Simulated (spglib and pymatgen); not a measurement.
Space group Pnma (No. 62); a = 11.247 Å, b = 4.310 Å, c = 14.032 Å, α = β = γ = 90.00°

| atom | site | symmetry | x | y | z |
|---|---|---|---|---|---|
| Ba | 4c | .m. | 0.2717 | 0.2500 | 0.0041 |
| La | 4c | .m. | 0.0097 | 0.2500 | 0.7598 |
| Cu | 4c | .m. | 0.2414 | 0.2500 | 0.2835 |
| Se | 4c | .m. | 0.0579 | 0.2500 | 0.3822 |
| Se | 4c | .m. | 0.2445 | 0.7500 | 0.1817 |
| Se | 4c | .m. | 0.4120 | 0.2500 | 0.3945 |

Q: Expand the sites to the full conventional cell.

A: 24 atoms, in fractional coordinates:

| atom | x | y | z |
|---|---|---|---|
| Ba | 0.2283 | 0.7500 | 0.5041 |
| Ba | 0.2717 | 0.2500 | 0.0041 |
| Ba | 0.7283 | 0.7500 | 0.9959 |
| Ba | 0.7717 | 0.2500 | 0.4959 |
| La | 0.0097 | 0.2500 | 0.7598 |
| La | 0.4903 | 0.7500 | 0.2598 |
| La | 0.5097 | 0.2500 | 0.7402 |
| La | 0.9903 | 0.7500 | 0.2402 |
| Cu | 0.2414 | 0.2500 | 0.2835 |
| Cu | 0.2586 | 0.7500 | 0.7835 |
| Cu | 0.7414 | 0.2500 | 0.2165 |
| Cu | 0.7586 | 0.7500 | 0.7165 |
| Se | 0.0579 | 0.2500 | 0.3822 |
| Se | 0.4421 | 0.7500 | 0.8822 |
| Se | 0.5579 | 0.2500 | 0.1178 |
| Se | 0.9421 | 0.7500 | 0.6178 |
| Se | 0.2445 | 0.7500 | 0.1817 |
| Se | 0.2555 | 0.2500 | 0.6817 |
| Se | 0.7445 | 0.7500 | 0.3183 |
| Se | 0.7555 | 0.2500 | 0.8183 |
| Se | 0.0880 | 0.7500 | 0.8945 |
| Se | 0.4120 | 0.2500 | 0.3945 |
| Se | 0.5880 | 0.7500 | 0.6055 |
| Se | 0.9120 | 0.2500 | 0.1055 |

Structure: Materials Project mp-541430, relaxed with DFT. (spglib and pymatgen; tolerance 0.01 Å.)
